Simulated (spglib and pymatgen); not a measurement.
```cif
data_Eu2Ge2Zn2
_chemical_formula_sum 'Eu2 Zn2 Ge2'
_space_group_name_H-M_alt 'P63mc'
_space_group_IT_number 186
_space_group_name_Hall 'P 6c -2c'
_cell_length_a 4.50269
_cell_length_b 4.50269
_cell_length_c 7.67962
_cell_angle_alpha 90.000
_cell_angle_beta 90.000
_cell_angle_gamma 120.000
loop_
_atom_site_label
_atom_site_type_symbol
_atom_site_symmetry_multiplicity
_atom_site_Wyckoff_symbol
_atom_site_fract_x
_atom_site_fract_y
_atom_site_fract_z
_atom_site_occupancy
Eu1 Eu 2 a 0.00000 0.00000 0.00270 1
Zn1 Zn 2 b 0.33333 0.66667 0.27748 1
Ge1 Ge 2 b 0.66667 0.33333 0.21983 1
```

### Question
Compute the powder pattern for Cu Kα radiation (λ = 1.54184 Å).

### Answer
Simulated powder pattern, Cu Kα, λ = 1.54184 Å (kinematic, ideal powder, no thermal factors, no anomalous dispersion; the 30 strongest lines at most, above 1 %, up to 2θ = 90°):

| 2θ (°) | I/Imax (%) | hkl |
|---|---|---|
| 22.80 | 15 | (1 0 -1 0) |
| 25.62 | 2.1 | (1 0 -1 1) |
| 32.73 | 100 | (1 0 -1 2) |
| 40.05 | 53 | (1 1 -2 0) |
| 42.23 | 4.4 | (1 0 -1 3) |
| 46.58 | 2.4 | (2 0 -2 0) |
| 47.35 | 8.3 | (0004) |
| 52.65 | 26 | (2 0 -2 2) |
| 53.18 | 5.1 | (1 0 -1 4) |
| 59.61 | 1.5 | (2 0 -2 3) |
| 63.08 | 2.0 | (2 1 -3 0) |
| 63.70 | 20 | (1 1 -2 4) |
| 65.29 | 2.6 | (1 0 -1 5) |
| 68.15 | 23 | (2 1 -3 2) |
| 68.60 | 2.4 | (2 0 -2 4) |
| 72.75 | 8.7 | (3 0 -3 0) |
| 74.25 | 1.5 | (2 1 -3 3) |
| 78.68 | 5.6 | (1 0 -1 6) |
| 79.43 | 1.5 | (2 0 -2 5) |
| 82.51 | 3.0 | (2 1 -3 4) |
| 86.45 | 5.6 | (2 2 -4 0) |
| 87.71 | 1.1 | (1 1 -2 6) |

Coordinates from mp-1077099 of the Materials Project (computed, not measured). (spglib and pymatgen; tolerance 0.01 Å.)
